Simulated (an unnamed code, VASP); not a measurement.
## GaAs: VASP beside the unnamed code

Aim: how closely do two programs agree when they are given the same cell, functional and k mesh?

Main program and level: unnamed code; plane waves, with VASP 6.6.1 beside it; band structure at PBE and single point at PBE.

## (1) The starting structure

Symmetry: F-43m, No. 216, cubic system. Conventional cell: a = 5.654 Å, b = 5.654 Å, c = 5.654 Å, α = 90.00°, β = 90.00°, γ = 90.00°. Nearest to Ga lie 4 As at 2.45 Å. Nearest to As lie 4 Ga at 2.45 Å. Farther neighbours are not listed.

As a file:

```cif
data_structure
_symmetry_space_group_name_H-M 'F-43m'
_symmetry_Int_Tables_number 216
_cell_length_a 5.6537
_cell_length_b 5.6537
_cell_length_c 5.6537
_cell_angle_alpha 90.000
_cell_angle_beta 90.000
_cell_angle_gamma 90.000
_cell_volume 180.72
loop_
_atom_site_label
_atom_site_type_symbol
_atom_site_symmetry_multiplicity
_atom_site_Wyckoff_symbol
_atom_site_fract_x
_atom_site_fract_y
_atom_site_fract_z
_atom_site_occupancy
Ga1 Ga 4 a 0.00000 0.00000 0.00000 1
As1 As 4 d 0.25000 0.25000 0.75000 1
```

## (2) VASP: band structure, PBE

The same path points are solved in both programs, so levels can be compared one by one.

Lines of VASP's logs that name or quote its potential files are left out.

Contents of INCAR:

```
SYSTEM = GaAs
PREC = Accurate
ENCUT = 430
EDIFF = 1E-08
NELM = 100
ISMEAR = 0
SIGMA = 0.01
LREAL = .FALSE.
ALGO = Normal
GGA = PE
NBANDS = 15
LORBIT = 11
LWAVE = .TRUE.
LCHARG = .FALSE.
KPAR = 8
```

Contents of POSCAR:

```
GaAs
1.0
    0.0000000000      2.8268500000      2.8268500000
    2.8268500000      0.0000000000      2.8268500000
    2.8268500000      2.8268500000      0.0000000000
Ga As
1 1
Direct
    0.0000000000      0.0000000000      0.0000000000
    0.2500000000      0.2500000000      0.2500000000
```

Contents of KPOINTS:

```
Automatic mesh
0
Gamma
4 4 4
0 0 0
```

Contents of KPOINTS_OPT:

```
Line mode
12
Line-mode
Reciprocal
  0.00000000   0.00000000   0.00000000 GAMMA
  0.50000000   0.00000000   0.50000000 X

  0.50000000   0.00000000   0.50000000 X
  0.50000000   0.25000000   0.75000000 W

  0.50000000   0.25000000   0.75000000 W
  0.37500000   0.37500000   0.75000000 K

  0.37500000   0.37500000   0.75000000 K
  0.00000000   0.00000000   0.00000000 GAMMA

  0.00000000   0.00000000   0.00000000 GAMMA
  0.50000000   0.50000000   0.50000000 L

  0.50000000   0.50000000   0.50000000 L
  0.62500000   0.25000000   0.62500000 U

  0.62500000   0.25000000   0.62500000 U
  0.50000000   0.25000000   0.75000000 W

  0.50000000   0.25000000   0.75000000 W
  0.50000000   0.50000000   0.50000000 L

  0.50000000   0.50000000   0.50000000 L
  0.37500000   0.37500000   0.75000000 K

  0.62500000   0.25000000   0.62500000 U
  0.50000000   0.00000000   0.50000000 X
```

Potentials, in the order of the species: Ga_d_GW and As_GW (PBE family, release 64).

Launch:

```
$ mpirun -np 8 vasp_std
```

Numbers of over 12 decimals in the logs are rounded to 6 here.

What it wrote:

```text
[banner, memory and clock lines left out]
running    8 mpi-ranks, on    1 nodes
 distrk:  each k-point on    1 cores,    8 groups
 distr:  one band on    1 cores,    1 groups

 POSCAR found type information on POSCAR GaAs
 POSCAR found :  2 types and       2 ions
|                                                                             |
|           W    W    AA    RRRRR   N    N  II  N    N   GGGG   !!!           |
|           W    W   A  A   R    R  NN   N  II  NN   N  G    G  !!!           |
|           W    W  A    A  R    R  N N  N  II  N N  N  G       !!!           |
|           W WW W  AAAAAA  RRRRR   N  N N  II  N  N N  G  GGG   !            |
|           WW  WW  A    A  R   R   N   NN  II  N   NN  G    G                |
|           W    W  A    A  R    R  N    N  II  N    N   GGGG   !!!           |
|                                                                             |
|     For optimal performance we recommend to set                             |
|       NCORE = 2 up to number-of-cores-per-socket                            |
|     NCORE specifies how many cores store one orbital (NPAR=cpu/NCORE).      |
|     This setting can greatly improve the performance of VASP for DFT.       |
|     The default, NCORE=1 might be grossly inefficient on modern             |
|     multi-core architectures or massively parallel machines. Do your        |
|     Unfortunately you need to use the default for GW and RPA                |
|     calculations (for HF NCORE is supported but not extensively tested      |
|     yet).                                                                   |
|                                                                             |

 LDA part: xc-table for (Slater+PW92), standard interpolation
 POSCAR, INCAR and KPOINTS ok, starting setup
 FFT: planning ... GRIDC
 FFT: planning ... GRID_SOFT
 FFT: planning ... GRID
 WAVECAR not read
 entering main loop
       N       E                     dE             d eps       ncg     rms          rms(c)
DAV:   1     0.109272797062E+03    0.10927E+03   -0.96964E+03   264   0.128E+03
DAV:   2    -0.174648224308E+01   -0.11102E+03   -0.10751E+03   254   0.291E+02
DAV:   3    -0.806196051123E+01   -0.63155E+01   -0.62769E+01   324   0.681E+01
DAV:   4    -0.825532315733E+01   -0.19336E+00   -0.19333E+00   317   0.134E+01
DAV:   5    -0.825731194791E+01   -0.19888E-02   -0.19888E-02   346   0.106E+00    0.424E+00
DAV:   6    -0.808435041180E+01    0.17296E+00   -0.29810E-01   381   0.117E+01    0.245E+00
DAV:   7    -0.805930565640E+01    0.25045E-01   -0.79050E-02   317   0.235E+00    0.792E-01
DAV:   8    -0.806094389947E+01   -0.16382E-02   -0.78781E-03   277   0.578E-01    0.126E-01
DAV:   9    -0.806143809334E+01   -0.49419E-03   -0.11153E-03   304   0.306E-01    0.490E-02
DAV:  10    -0.806160892912E+01   -0.17084E-03   -0.19163E-04   268   0.115E-01    0.903E-03
DAV:  11    -0.806162799490E+01   -0.19066E-04   -0.26961E-05   324   0.530E-02    0.338E-03
DAV:  12    -0.806162833544E+01   -0.34054E-06   -0.15416E-06   300   0.101E-02    0.961E-04
DAV:  13    -0.806162824828E+01    0.87163E-07   -0.99714E-08   378   0.384E-03    0.128E-04
DAV:  14    -0.806162825477E+01   -0.64870E-08   -0.67280E-09   211   0.675E-04
   1 F= -.80616283E+01 E0= -.80616283E+01  d E =-.726532E-16
 Start KPOINTS_OPT (optional k-point list driver)
k-point batch [1-8\120]
       N       E                     dE             ncg
DAV:   1     0.225883701889E+03   -0.15499E+04      240
DAV:   2    -0.824794751787E+03   -0.10507E+04      247
DAV:   3    -0.891596206605E+03   -0.66801E+02      331
DAV:   4    -0.893493428231E+03   -0.18972E+01      279
DAV:   5    -0.893551425245E+03   -0.57997E-01      369
DAV:   6    -0.893552555830E+03   -0.11306E-02      322
DAV:   7    -0.893552578446E+03   -0.22616E-04      369
DAV:   8    -0.893552578719E+03   -0.27266E-06      308
DAV:   9    -0.893552578720E+03   -0.15488E-08      290
[...]
k-point batch [113-120\120]
       N       E                     dE             ncg
DAV:   1     0.189547333554E+02   -0.48759E+04      256
DAV:   2    -0.937047311087E+03   -0.95600E+03      261
DAV:   3    -0.986406555110E+03   -0.49359E+02      352
DAV:   4    -0.988094246044E+03   -0.16877E+01      311
DAV:   5    -0.988108123539E+03   -0.13877E-01      352
DAV:   6    -0.988108622050E+03   -0.49851E-03      332
DAV:   7    -0.988108625711E+03   -0.36609E-05      352
DAV:   8    -0.988108625796E+03   -0.85442E-07      360
DAV:   9    -0.988108625797E+03   -0.11405E-08      288
 writing wavefunctions
```

From OUTCAR (step 2):

```text
ion  position               nearest neighbor table
   1  0.000  0.000  0.000-   2 2.45   2 2.45   2 2.45   2 2.45
   2  0.250  0.250  0.250-   1 2.45   1 2.45   1 2.45   1 2.45

  LATTYP: Found a face centered cubic cell.
 ALAT       =     5.6537000000

 Subroutine GETGRP returns: Found 24 space group operations
 (whereof 24 operations were pure point group operations)

The static configuration has the point symmetry T_d .

 Found      8 irreducible k-points:

   k-points           NKPTS =      8   k-points in BZ     NKDIM =      8   number of bands    NBANDS=     15

   dimension x,y,z NGX =    28 NGY =   28 NGZ =   28
   dimension x,y,z NGXF=    56 NGYF=   56 NGZF=   56

   ENCUT  =  430.0 eV  31.60 Ry    5.62 a.u.   6.76  6.76  6.76*2*pi/ulx,y,z

   NELECT =      18.0000    total number of electrons

 k-points in reciprocal lattice and weights: Automatic mesh
   0.00000000  0.00000000  0.00000000       0.016
   0.25000000  0.00000000  0.00000000       0.125
   0.50000000  0.00000000  0.00000000       0.062
   0.25000000  0.25000000  0.00000000       0.094
   0.50000000  0.25000000  0.00000000       0.375
  -0.25000000  0.25000000  0.00000000       0.188
   0.50000000  0.50000000  0.00000000       0.047
  -0.25000000  0.50000000  0.25000000       0.094

 average (electrostatic) potential at core
       1 -66.4744       2 -50.3115

 E-fermi :   3.9510

 k-point     1 :       0.0000    0.0000    0.0000
  band No.  band energies     occupation
    ...
      5     -10.8875      2.00000
      6      -8.8339      2.00000
      7       3.8972      2.00000
      8       3.8972      2.00000
      9       3.8972      2.00000
     10       4.3943      0.00000
     11       7.5878      0.00000
     12       7.5878      0.00000
     13       7.5878      0.00000
     14      11.4783      0.00000
    ...

 k-point     2 :       0.2500    0.0000    0.0000
  band No.  band energies     occupation
    ...
      5     -10.8871      2.00000
      6      -8.1410      2.00000
      7      -0.2572      2.00000
      8       3.2132      2.00000
      9       3.2132      2.00000
     10       5.3208      0.00000
     11       8.4566      0.00000
     12       8.4566      0.00000
     13       9.8399      0.00000
     14      12.8423      0.00000
    ...

 k-point     3 :       0.5000    0.0000    0.0000
  band No.  band energies     occupation
    ...
      5     -10.8833      2.00000
      6      -7.0641      2.00000
      7      -2.7656      2.00000
      8       2.7475      2.00000
      9       2.7475      2.00000
     10       4.8709      0.00000
     11       8.4956      0.00000
     12       8.4956      0.00000
     13      11.6335      0.00000
     14      14.3038      0.00000
    ...

  Total        1.0227464      1.0227464      1.0227464      0.0000000     -0.0000000      0.0000000
  in kB       36.2693887     36.2693887     36.2693887      0.0000000     -0.0000000      0.0000000
  external PRESSURE =      36.2693887 kB  Pullay stress =       0.0000000 kB

  energy-cutoff  :      430.00
  volume of cell :       45.18
      direct lattice vectors                 reciprocal lattice vectors
     0.000000000  2.826850000  2.826850000    -0.176875321  0.176875321  0.176875321
     2.826850000  0.000000000  2.826850000     0.176875321 -0.176875321  0.176875321
     2.826850000  2.826850000  0.000000000     0.176875321  0.176875321 -0.176875321

 POSITION                                       TOTAL-FORCE (eV/Angst)
 -----------------------------------------------------------------------------------
      0.00000      0.00000      0.00000        -0.000000     -0.000000     -0.000000
      1.41342      1.41342      1.41342         0.000000      0.000000      0.000000
 -----------------------------------------------------------------------------------
    total drift:                                0.000016      0.000016      0.000016

  FREE ENERGIE OF THE ION-ELECTRON SYSTEM (eV)
  ---------------------------------------------------
  free  energy   TOTEN  =        -8.0616282548 eV

  energy  without entropy=       -8.0616282548  energy(sigma->0) =       -8.06162825

 total charge
# of ion       s       p       d       tot
------------------------------------------
    1        0.858   0.813   9.949  11.620
    2        1.177   1.600   0.030   2.807
--------------------------------------------------
tot          2.035   2.414   9.979  14.428

[... 3 further parts left out ...]
```

The run ends at a pressure of 3.63 GPa.

## (3) the unnamed code: band structure, PBE

The unnamed code runs on its default PAW (the set named soft_2) files.

The same cell, functional, mesh and smearing now go to the unnamed code, which takes its cutoff from its data sets.

Contents of input.yaml:

```yaml
crystal:
  lattice:
    - [0.0, 2.82685, 2.82685]
    - [2.82685, 0.0, 2.82685]
    - [2.82685, 2.82685, 0.0]
  atoms:
    - { symbol: Ga, position: [0.0, 0.0, 0.0] }
    - { symbol: As, position: [0.25, 0.25, 0.25] }
hamiltonian:
  xc: pbe
  pseudopotentials: { kind: paw }
kpoints:
  mp_grid: { grid: [4, 4, 4] }
  band_path:
    path:
      - [0.0, 0.0, 0.0]
      - [0.18182, 0.0, 0.18182]
      - [0.36364, 0.0, 0.36364]
      - [0.5, 0.0, 0.5]
      - [0.5, 0.09091, 0.59091]
      - [0.5, 0.18182, 0.68182]
      - [0.5, 0.25, 0.75]
      - [0.45455, 0.29545, 0.75]
      - [0.40909, 0.34091, 0.75]
      - [0.375, 0.375, 0.75]
      - [0.20455, 0.20455, 0.40909]
      - [0.06818, 0.06818, 0.13636]
      - [0.04545, 0.04545, 0.04545]
      - [0.22727, 0.22727, 0.22727]
      - [0.40909, 0.40909, 0.40909]
      - [0.51136, 0.47727, 0.51136]
      - [0.55682, 0.38636, 0.55682]
      - [0.60227, 0.29545, 0.60227]
      - [0.61364, 0.25, 0.63636]
      - [0.56818, 0.25, 0.68182]
      - [0.51136, 0.25, 0.73864]
      - [0.5, 0.29545, 0.70455]
      - [0.5, 0.38636, 0.61364]
      - [0.5, 0.47727, 0.52273]
      - [0.47727, 0.47727, 0.54545]
      - [0.43182, 0.43182, 0.63636]
      - [0.38636, 0.38636, 0.72727]
      - [0.60227, 0.20455, 0.60227]
      - [0.55682, 0.11364, 0.55682]
      - [0.5, 0.0, 0.5]
    npoints: 1
scf:
  occupations: { method: gaussian, width: 0.01 }
  n_extra_bands: 7
output:
  forces: true
  stress: true
  eigenvalues: true
```

Launch:

```
$ dft run input.yaml --threads 2 --pin off --max-ram 4608MiB --backend cpu --events-out ev --progress --plain --runs-dir out
```

What it wrote:

```text
scf.n_extra_bands = 7 over 14 filled bands (N_el = 28.0): the run solves 21 bands
Engine: dft, aarch64-unknown-linux-gnu
Pseudopotentials: kind: paw
Pseudopotential: Ga, paw, valence charge 13, recommended cutoff 420 eV (normal), Ga.paw
Pseudopotential: As, paw, valence charge 15, recommended cutoff 420 eV (normal), As.paw
Functional definition: PBE
  parameter kappa = 0.804
  parameter beta = 0.066725
  exchange = pbe_x(kappa = kappa, mu = beta*pi^2/3)
  correlation = pbe_c(beta = beta)
Crystal: 2 atoms, lattice volume = 45.179 Å³
Basis set: ecut = 420 eV, 893 PW (Γ), exchange–correlation on 54×54×54 points (8 copies of the dense FFT grid, shifted against one another)
Bands: 21, of which v1, the nominal top of the filled ones, is band 14 counted from 1 (13 counted from 0)
Symmetry: 24 space group operations
Space group: F-43m (ITA 216), of the structure as read, at distance tolerance 3.6e-5 Å
k-points: 8 of 64 (time reversal used)
Non-local potential: Ga, projectors of the file, l = 0: 2, l = 1: 2, l = 2: 3, l = 3: 1
Non-local potential: As, projectors of the file, l = 0: 2, l = 1: 2, l = 2: 3, l = 3: 1
PAW form: soft (Blöchl's): semilocal exchange-correlation on the pseudo side does not see the compensation charge
PAW one-centre angular grid: Ga, 590 points (default); XC on 64 Gauss nodes
PAW one-centre angular grid: As, 590 points (default); XC on 64 Gauss nodes
Initial density: superposition of atomic densities (neutral atoms: chi_scale 0, normalization atom), corrected by the library's trained network
Initial wavefunctions: pseudopotential atomic-orbital guess
Functional: x = pbe(κ = 0.804, μ = 0.219515), c = pbe(β = 0.066725)
SCF iter   1: F=—  HF=-8639.661083 eV  |F-HF|=—  |Δ(HF+E_count)|=         —  Δρ=1.87e-3  dr2=6.66e-4  ethr=1.77e-3  ⟨swp⟩=6.4  Hψ=795  notcnv=0
preconditioner: auto → none  [insulator: Δε(μ)=0.507 eV  Ē_g=18.045 eV  σ=0.010 eV  W_gap=1.00  n_scr=14 (ndim 8)  ℏωp=23.4 eV  f_vac=0.086  D(μ)=0.00/eV (n_scr^D=0)  ε∞_Penn≈2.7]
SCF iter   2: F=—  HF=-8639.660725 eV  |F-HF|=—  |Δ(HF+E_count)|=   3.58e-4  Δρ=6.54e-4  dr2=1.29e-4  ethr=2.38e-6  ⟨swp⟩=2.0  Hψ=377  notcnv=0  defer=22
SCF iter   3: F=—  HF=-8639.660649 eV  |F-HF|=—  |Δ(HF+E_count)|=   7.59e-5  Δρ=3.75e-4  dr2=2.90e-5  ethr=4.60e-7  ⟨swp⟩=2.0  Hψ=287  notcnv=0  defer=22
SCF iter   4: F=—  HF=-8639.660677 eV  |F-HF|=—  |Δ(HF+E_count)|=   2.79e-5  Δρ=1.21e-4  dr2=3.91e-6  ethr=1.04e-7  ⟨swp⟩=2.1  Hψ=247  notcnv=0  defer=22
SCF iter   5: F=—  HF=-8639.660678 eV  |F-HF|=—  |Δ(HF+E_count)|=   1.15e-6  Δρ=5.52e-5  dr2=6.41e-7  ethr=1.40e-8  ⟨swp⟩=2.0  Hψ=258  notcnv=0  defer=22
SCF iter   6: F=-8639.660678 eV  HF=-8639.660678 eV  |F-HF|=4.54e-9  |Δ(HF+E_count)|=   2.57e-7  Δρ=1.22e-5  dr2=2.94e-8  ethr=3.57e-10  ⟨swp⟩=6.1  Hψ=776  notcnv=0
SCF 1 converged in 6 iterations: F = -8639.660678 eV  dr2 = 2.94e-8
  greatest PAW one-centre occupation: 0.999 electrons in one spin orbital (limit 2), on the As atom at site 1 (counted from 0), in its partial waves of l = 2
NSCF: frozen V_eff on 30 k-points
SCF converged after 6 iterations
Free energy (F): -8639.660678 eV
Harris-Foulkes:  -8639.660678 eV  (|F-HF|=4.54e-9)
Internal energy: -8639.660678 eV  (E = F + TS)
E sigma→0 (E₀):  -8639.660678 eV
Fermi energy:    8.483313 eV
--- Per-component energies (eV) ---
  E_band       = -310.540313
  E_kinetic    = 219.927551
  E_local      = -3917.390685  (includes V_loc(G=0)·N_el)
  E_nonlocal   = -245.304867
  E_hartree    = 1975.237753
  E_xc         = -148.388373
  E_vxc        = -137.433199  (∫ρ·V_xc dr)
  E_paw        = -3825.014131  (= ΣΔE_a)
  E_vpaw       = -180.805012  (= ΣTr[D̂ρ^β])
  E_aug_tail   = -0.000138  (compensation charges beyond the density's cutoff)
  E_ewald      = -2698.727786
  E_smearing   = -0.000000  (= −TS)
  E_closure    = -0.000000  (closes the sum)
  Σ components = -8639.660678   (vs F -8639.660678, Δ=0.00e0)
--- Forces (eV/Å), atoms counted from 1 ---
  atom   1  Ga     0.00000000    -0.00000000    -0.00000000
  atom   2  As    -0.00000000     0.00000000     0.00000000
  max |Σ_I F_I| component: 2.68e-16 eV/Å
--- Stress (GPa, compression-positive) ---
        3.536054      -0.000000      -0.000000
        0.000000       3.536054       0.000000
        0.000000       0.000000       3.536054
  P = ⅓ Tr σ = 3.5361 GPa (35.361 kbar)
--- Band table (eV; the first three rows and the last of 8) ---
  k-point 0: bands = [... 10 lower, -4.4993, 8.2309, 8.2309, 8.2309, 8.7355, 11.9362, 11.9362, 11.9362, ... 3 higher]
  k-point 1: bands = [... 10 lower, -3.8060, 4.0824, 7.5488, 7.5488, 9.6646, 12.8053, 12.8053, 14.1818, ... 3 higher]
  k-point 2: bands = [... 10 lower, -2.7301, 1.5769, 7.0838, 7.0838, 9.2147, 12.8455, 12.8455, 15.9767, ... 3 higher]
  k-point 7: bands = [... 10 lower, -1.9284, 1.5788, 4.6875, 4.8765, 12.8404, 12.9426, 13.6168, 14.2623, ... 3 higher]
```

Wall time 2.2 s (2 threads of Arm Neoverse N1, shared host); peak memory 0.28 GiB.

Reading the cycles: dr2 is the Hartree energy of the density residual (eV), the measure of convergence; HF is the Harris–Foulkes estimate of the energy, which meets the free energy F at convergence.

[end of part 1 of 2]

[Lines on the potential files, build, host, timing and source positions are cut from VASP's logs without a mark.]

[Logs are printed without paths, hosts, clocks, repeated set-up lines and the standing remarks that a program may print on its own settings, such as how far it seeks lower states.]

[Hosts, paths, dates, database ids (printed as entryN), source tags and the programs' standing remarks are cut or masked in the printed files.]
